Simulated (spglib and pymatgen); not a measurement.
Space group Fm-3m (No. 225); a = 10.7543 Å, b = 10.7543 Å, c = 10.7543 Å, α = 90.00°, β = 90.00°, γ = 90.00°

```csv
atom,site,symmetry,x,y,z
Rb,8c,-43m,0.2500,0.2500,0.2500
Na,4b,m-3m,0.5000,0.5000,0.5000
Er,4a,m-3m,0.0000,0.0000,0.0000
Cl,24e,4m.m,0.0000,0.0000,0.2427
```

Decompose the zone-centre vibrations into irreducible representations and say which are IR or Raman active.

Point group m-3m, 10 atoms in the primitive cell, 30 modes. Γ = A1g + Eg + T1g + 2T2g + 5T1u + T2u. Acoustic: T1u. IR active: 4T1u. Raman active: A1g + Eg + 2T2g. Silent: T1g + T2u. (Labels as in phonopy's character tables, standard setting.)

The structure is the DFT-relaxed one (GGA, GGA+U or r2SCAN) of Materials Project entry mp-1114024. (spglib and pymatgen; tolerance 0.01 Å.)
